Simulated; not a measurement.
Job for the program: R-RI-MP2/cc-pV(Q+d)Z on CH6BFSi (SMILES CB(F)[SiH3]), a point of a torsion scan. Files ending in .json are basis or fitting sets from the Basis Set Exchange.

Input for the program:
```yaml
crystal:
  periodic: [false, false, false]
  atoms:
    - {symbol: C, position_ang: [1.56422064, 0.20619435, -0.14371833]}
    - {symbol: B, position_ang: [0.24499054, -0.28913806, 0.57196124]}
    - {symbol: F, position_ang: [0.41790870, -0.94485900, 1.71357289]}
    - {symbol: Si, position_ang: [-1.59313250, -0.02331840, -0.11761950]}
    - {symbol: H, position_ang: [1.93877292, -0.59676459, -0.78183461]}
    - {symbol: H, position_ang: [2.36320282, 0.43356722, 0.56034794]}
    - {symbol: H, position_ang: [1.41271181, 1.06844661, -0.78828207]}
    - {symbol: H, position_ang: [-2.09903892, 1.32460774, 0.18355376]}
    - {symbol: H, position_ang: [-2.58427633, -0.95902454, 0.42639989]}
    - {symbol: H, position_ang: [-1.66816439, -0.15284456, -1.58002340]}
basis:
  gaussian:
    orbitals: cc-pV_Q+d_Z.json
    fitting: {mean_field: def2-universal-JKFIT, correlation: cc-pVQZ-RIFIT.json}
magnetization: {spin_polarized: false}
correlation: {method: mp2, electrons: outside_noble_gas}
scf: {lower_state_search: off}
```

The head of its log:

```
WARN dft: RAYON_NUM_THREADS=1 ignored (pool sized by the plan → 1); use --threads N
Functional definition: HF
these checks for a lower state are left out or cut short: stability, starts, cluster_reference, orbital_swaps, neighbouring_geometries, increment
integrals: 0.58 GiB planned
463 factors; integrals over basis functions are off by at most 6.0e0 eV
mean field: 0.92 GiB planned
mean field evaluation 1: about -12366.0676 eV, gradient 3.4e1 eV
mean field evaluation 2: about -12368.5991 eV, gradient 1.7e1 eV
mean field evaluation 4: about -12369.1254 eV, gradient 1.2e0 eV
mean field -12369.13049849 eV, -454.5571617218 hartree, gradient 1.8e-6 eV, S^2 0.000000; 0 other end points of the search recorded, 0 dependent functions left out
8 core orbitals not correlated
884 factors; their error is unknown
reference -12369.13049849 eV, -454.5571617218 hartree; 12, 12 occupied and 389, 389 virtual orbitals, 884 factors
```

Question: What total energy does the run end on?

Answer: -455.2602 hartree.
